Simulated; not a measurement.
DFT, PBE, plane waves, the program's default PAW files: Al3Pd2, atoms displaced (from the phase in space group 164, mp-10901) (Al3Pd2), 5 atoms. Basis and mesh were picked for this test and aren't claimed converged.

| Quantity | Result |
|---|---|
| cell | 4.21, 4.21, 5.17 Å; 90, 90, 120° |
| distance to the nearest atom | 2.50 to 2.54 Å |
| task | md |
| k mesh | 6×6×4 |
| hamiltonian.xc | pbe |
| kind of files | paw |
| scf.occupations.method | fermi_dirac |
| scf.occupations.width | 0.1 eV |
| output.forces | true |
| md.timestep | 1 fs |
| md.n_steps | 12 |
| md.ensemble | nve |
| md.temperature | 300 K |
| md.initial_velocities | maxwell_boltzmann |
| md.seed | 7 |
| binding of workers (--pin) | off |
| k-point pools (--kpoint-pools) | 1 |
| memory maximum (--max-ram) | 8GiB |
| accuracy | medium (default) |
| basis.precision | auto (default) |
| basis.xc_grid | 2 (default) |
| scf.mixing.preconditioner | auto (default) |
| scf.convergence.dr2_threshold | 5e-09 (default) |
| scf.lower_state_search | light (default) |
| k-points after symmetry | 76 |
| bands at the start | 28 |
| electrons | 45 |
| plane waves at Γ | 1535 |
| cutoff (eV) | 420 |
| FFT grid | 30×30×36 |
| symmetry operations | 1 |

One run each.

All on 4 threads. Base settings, kept where nothing else is said: scf.eigensolver.kind = auto (default), scf.mixing.algorithm = auto (default) (md.density_extrapolation not set). The settings tried:
- md.density_extrapolation = second_order
- md.density_extrapolation = none
- md.density_extrapolation = transplant
- the base settings
- scf.eigensolver.kind = davidson
- scf.mixing.algorithm = broyden
- scf.mixing.algorithm = anderson

Question: Predict which of these converge in the fewest SCF iterations (all cycles of the run, searches included).

Answer: Fewest SCF iterations (all cycles of the run, searches included), with those close behind: the base settings (56); scf.mixing.algorithm = broyden (61); scf.mixing.algorithm = anderson (62). Most among those that reach the base run's result: md.density_extrapolation = none (114). All converged.

| setting | SCF iterations (all cycles of the run, searches included) | applications of H to a band | end |
|---|---|---|---|
| the base settings | 56 | 301256 | converged |
| scf.mixing.algorithm = broyden | 61 | 306580 | converged |
| scf.mixing.algorithm = anderson | 62 | 315780 | converged |
| scf.eigensolver.kind = davidson | 64 | 446093 | converged |
| md.density_extrapolation = second_order | 78 | 357812 | converged |
| md.density_extrapolation = transplant | 78 | 375614 | converged |
| md.density_extrapolation = none | 114 | 502815 | converged |

An iteration's cost differs between solvers, so these counts don't give the time.

Keys are those of the program.
